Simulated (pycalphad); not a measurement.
All values are pycalphad results on the COST 507 light-alloy database (1999) (1 atm), not direct measurements. The database dates from 1999; later assessments differ in places, in temperatures and in the compounds included. Kinetics are ignored, which matters at the lower temperatures.

Q: How does the equilibrium phase assembly of Cu-19.18Y (wt.%) change on cooling from 2000 K to 500 K?

A: 
| T (K) | phases above | phases below |
|---|---|---|
| 1203.6 | LIQUID | CU4Y + LIQUID |
| 1183.9 | CU4Y + LIQUID | CU6Y + LIQUID |
| 1181.0 | CU6Y + LIQUID | CU6Y |
| 511.7 | CU6Y | CU6Y + FCC_A1 |
Changes were sought between steps of 50 K, so a narrower field can be missed.

Database names, with the compositions (at.%) that they take in these runs: CU4Y: Cu 80 Y 20; CU6Y: Cu 85 Y 14. FCC_A1 is fcc.
